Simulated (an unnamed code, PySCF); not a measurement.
Process, species as SMILES: [CH-]=[SiH2] -> C=[SiH-]
Each molecule is optimised on its own at B3LYP-D3(BJ)/def2-TZVP (unnamed code). Unstable Hartree-Fock reference: [CH-]=[SiH2], C=[SiH-]. High T1 diagnostic, so coupled cluster is less sure: [CH-]=[SiH2].

Wanted: isomerisation energy (enthalpy at 298 K, with B3LYP-D3(BJ) rigid-rotor harmonic-oscillator terms from PySCF), in eV. Valence correlation only, unless marked. No spin-orbit coupling. No relativistic terms. Anions need diffuse functions: aug- sets have them; def2-D sets add few; the other sets have none. CBS(X,Y): correlation extrapolated as X^-3; Hartree-Fock from the larger set.

| level | program | isomerisation energy (eV) |
|---|---|---|
| HF/def2-SVP | unnamed code | -1.67 |

Predict the CCSD(T)/CBS(def2-TZVPPD,def2-QZVPPD) result (unnamed code).

-1.37 eV
